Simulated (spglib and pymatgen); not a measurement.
Simulated powder pattern, Cu Kα, λ = 1.54184 Å (kinematic, ideal powder, no thermal factors, no anomalous dispersion; the 14 strongest lines at most, above 1 %, up to 2θ = 90°):

```json
[
 {"2θ (°)": "36.61", "I/Imax (%)": "21"},
 {"2θ (°)": "37.82", "I/Imax (%)": "69"},
 {"2θ (°)": "38.65", "I/Imax (%)": "26"},
 {"2θ (°)": "38.98", "I/Imax (%)": "100"},
 {"2θ (°)": "39.46", "I/Imax (%)": "76"},
 {"2θ (°)": "41.35", "I/Imax (%)": "63"},
 {"2θ (°)": "42.23", "I/Imax (%)": "33"},
 {"2θ (°)": "46.22", "I/Imax (%)": "26"},
 {"2θ (°)": "57.88", "I/Imax (%)": "15"},
 {"2θ (°)": "63.73", "I/Imax (%)": "19"},
 {"2θ (°)": "73.81", "I/Imax (%)": "14"},
 {"2θ (°)": "74.01", "I/Imax (%)": "12"},
 {"2θ (°)": "81.84", "I/Imax (%)": "12"},
 {"2θ (°)": "85.85", "I/Imax (%)": "12"}
]
```

Question: Pick the candidate that matches the pattern.
A) SnPd2, Pnma (No. 62), a = 5.6727 Å, b = 4.3672 Å, c = 8.1683 Å, α = β = γ = 90.00°
B) GePd, Pnma (No. 62), a = 5.7836 Å, b = 3.5493 Å, c = 6.2961 Å, α = β = γ = 90.00°
C) Mg2Sn, Fm-3m (No. 225), a = b = c = 6.7603 Å, α = β = γ = 90.00°
D) SnPd3, Pm-3m (No. 221), a = b = c = 4.0070 Å, α = β = γ = 90.00°

Answer: A, SnPd2, Pnma (No. 62), a = 5.6727 Å, b = 4.3672 Å, c = 8.1683 Å, α = β = γ = 90.00°

Other candidates: SnPd3, DFT-relaxed, Materials Project mp-718; GePd, DFT-relaxed, Materials Project mp-1424; Mg2Sn, DFT-relaxed, Materials Project mp-2343.

Coordinates from mp-1851 of the Materials Project (computed, not measured). Analysis: spglib and pymatgen, 0.01 Å.
